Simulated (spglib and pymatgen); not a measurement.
This cell was written in a non-standard basis with a shifted origin.

```xyz
16
Lattice="-4.4380 -3.3157 15.0331 6.2159 -1.6579 0.0000 -4.4380 0.0000 15.0331" Properties=species:S:1:pos:R:3 pbc="T T T"
Nb     2.4267    -1.8534     8.3996
Nb    -2.2764    -3.5112    15.0671
Nb     2.4929    -3.5112    11.3091
Nb    -2.2101    -1.8534    17.9766
Pd    -2.1107    -3.5112    20.7047
Pd     0.1083    -3.5112    13.1881
S      1.8959    -1.8534    13.2427
S     -3.7338    -3.5112    19.0195
S     -0.6864    -1.8534    16.0362
S     -0.4876    -3.5112    22.3899
S     -3.8204    -1.8534    16.0984
S     -6.6169    -3.5112    25.3110
S     -1.6793    -1.8534    13.1336
S      0.9029    -1.8534    10.3401
S     -0.6258    -3.5112    18.9057
S     -3.5956    -3.5112    22.5037
```

Task: Determine the space group and list the independent atoms.

Result: Monoclinic, point group 2/m, Pearson symbol mS32; the primitive cell holds 16 atoms. Sites, in one of the equivalent choices of origin:

Space group C2/m (No. 12); a = 12.4317 Å, b = 3.3157 Å, c = 15.6745 Å, α = γ = 90.00°, β = 106.45°

```csv
atom,site,symmetry,x,y,z
Nb,4i,m,0.0728,0.5000,0.1815
Nb,4i,m,0.1472,0.0000,0.3750
Pd,2a,2/m,0.0000,0.0000,0.0000
Pd,2c,2/m,0.5000,0.5000,0.5000
S,4i,m,0.3549,0.0000,0.4964
S,4i,m,0.2531,0.0000,0.6936
S,4i,m,0.1706,0.0000,0.1121
S,4i,m,0.0767,0.0000,0.8803
S,4i,m,0.4963,0.0000,0.3105
```

Structure: Materials Project mp-1106085, relaxed with DFT. (spglib and pymatgen; tolerance 0.01 Å.)
